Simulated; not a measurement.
An unreduced description of a crystal follows.

```xyz
2
Lattice="-0.8603 -1.6820 -4.0515 0.7229 -2.8934 1.0477 -2.5631 -1.1617 -1.4397" Properties=species:S:1:pos:R:3 pbc="T T T"
Co    -0.0435    -2.4955    -0.2720
Sn    -0.8351    -1.8897    -2.8216
```

Q: Reduce this cell to its standard setting and name the space group.

A: Cubic, point group m-3m, Pearson symbol cP2, CsCl type structure; the primitive cell holds 2 atoms. Sites, in one of the equivalent choices of origin:

Space group Pm-3m (No. 221); a = b = c = 3.1610 Å, α = β = γ = 90.00°

```csv
atom,site,symmetry,x,y,z
Sn,1b,m-3m,0.5000,0.5000,0.5000
Co,1a,m-3m,0.0000,0.0000,0.0000
```

The structure was relaxed: PBE, magnetic, in a state not proven the lowest, no dispersion term. This is a model phase: the elements were set into a structure type, and it need not exist. (spglib and pymatgen; tolerance 0.01 Å.)
